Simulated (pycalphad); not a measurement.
An equivalent pycalphad script:

```python
from pycalphad import Database, equilibrium, calculate, variables as v
import numpy as np
db = Database('COST507.tdb')
comps = ['TI', 'TA', 'VA']
phases = ['BCC_A2', 'HCP_A3', 'LIQUID']
eq = equilibrium(db, comps, phases, {v.X('TA'): 0.502, v.T: np.arange(3500, 499, -75), v.P: 101325, v.N: 1}, output=['HM', 'SM'])
```

Source of the numbers: pycalphad with the COST 507 light-alloy database (1999); pressure 1 atm. The data set is of 1999 and partly superseded. Amounts are mole fractions of atoms. Diffusion is slow at the low end, where real alloys seldom reach equilibrium.

Results at three of the temperatures:

```
T = 2825.00 K, P = 101325 Pa, N = 1 mol of atoms
G = -231771 J/mol, H = 111686 J/mol, S = 121.58 J/(mol K)  (SER reference)
chemical potentials (J/mol): Ti -229456, Ta -234068
phase             fraction      x(Ti)      x(Ta)
LIQUID              1.0000     0.4980     0.5020
```

```
T = 2750.00 K, P = 101325 Pa, N = 1 mol of atoms
G = -222697 J/mol, H = 108415 J/mol, S = 120.40 J/(mol K)  (SER reference)
chemical potentials (J/mol): Ti -220414, Ta -224962
phase             fraction      x(Ti)      x(Ta)
LIQUID              1.0000     0.4980     0.5020
```

```
T = 650.00 K, P = 101325 Pa, N = 1 mol of atoms
G = -27935 J/mol, H = 10812 J/mol, S = 59.61 J/(mol K)  (SER reference)
chemical potentials (J/mol): Ti -24183, Ta -31657
phase             fraction      x(Ti)      x(Ta)
BCC_A2              0.5790     0.1443     0.8557
HCP_A3              0.4210     0.9845     0.0155
```

Changes of the phase set, refined by bisection:

```json
[
 {"T (K)": "2528.6", "phases above": "LIQUID", "phases below": "BCC_A2 + LIQUID"},
 {"T (K)": "2335.6", "phases above": "BCC_A2 + LIQUID", "phases below": "BCC_A2"},
 {"T (K)": "874.6", "phases above": "BCC_A2", "phases below": "BCC_A2 + HCP_A3"}
]
```

BCC_A2 is bcc; HCP_A3 is hcp.
